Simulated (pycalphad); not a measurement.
CALPHAD calculation (pycalphad, COST 507 light-alloy database (1999)), 1 atm. These are 1990s assessments: newer ones move some temperatures and phases. Diffusion is slow at the low end, where real alloys seldom reach equilibrium.

Al-2.09Mg-0.6Li (at.%): equilibrium cooling sequence

| T (K) | phases above | phases below |
|---|---|---|
| 924.3 | liquid | fcc + liquid |
| 903.0 | fcc + liquid | fcc |
| 408.6 | fcc | ALMG_BETA + fcc |
| 365.2 | ALMG_BETA + fcc | ALLI + ALMG_BETA + fcc |

Changes were sought between steps of 20 K, so a narrower field can be missed.

Database names, with the compositions (at.%) that they take in these runs: ALMG_BETA: Al 61 Mg 39; ALLI: Al 52 Li 48.
